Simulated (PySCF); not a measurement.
Gas-phase reaction: 2 SiF₄ + Si₂O₂ + 2 O ⇌ 4 SiOF₂

Method: PySCF energies plus ideal-gas RRHO corrections (1 bar). † marks an energy on the PBE0/def2-TZVP geometry and frequencies; other levels use their own. CCSD(T) freezes the core. 6-31G* has spherical d functions here. Open shells (unrestricted): O (multiplicity 3, electronic degeneracy 9); the rest are closed-shell singlets. Spin-orbit splitting is ignored; it lowers the true energy and changes the entropy of O. B3LYP is the form with VWN-RPA correlation. Si₂O₂, SiOF₂: computed as isolated molecules; such fragments, hydroxides, amides, oligomers or adducts are transient or little studied in the gas. CCSD(T) isn't extrapolated to the basis-set limit; its ΔH°(298 K) is -316.1 kJ in def2-SVP and -414.9 kJ in def2-TZVPP. The harmonic model lacks anharmonicity and excited electronic states, which grow with temperature; levels with a mode under 35 cm⁻¹ are left out.

ΔH° and ΔS° at 298 K: B3LYP/6-31G* -396 kJ, -53 J/K; BLYP/def2-TZVP† -562 kJ, -53 J/K; CCSD(T)/def2-TZVPP† -415 kJ, -53 J/K; HF/def2-TZVP† 63 kJ, -53 J/K.

### Question
With the heat capacities included, give log10 K (1 bar) at 1000, 1200, 1800, 2000, 2500 K from B3LYP/6-31G*, BLYP/def2-TZVP†, CCSD(T)/def2-TZVPP†, HF/def2-TZVP†.

### Answer
```
T (K)  B3LYP/6-31G*  BLYP/def2-TZVP†  CCSD(T)/def2-TZVPP†  HF/def2-TZVP†
-----  ------------  ---------------  -------------------  -------------
1000           17.5             26.1                 18.4           -6.5
1200           13.9             21.1                 14.7           -6.1
1800            7.9             12.7                  8.5           -5.4
2000            6.7             11.0                  7.2           -5.3
2500            4.5              8.0                  4.9           -5.1
```
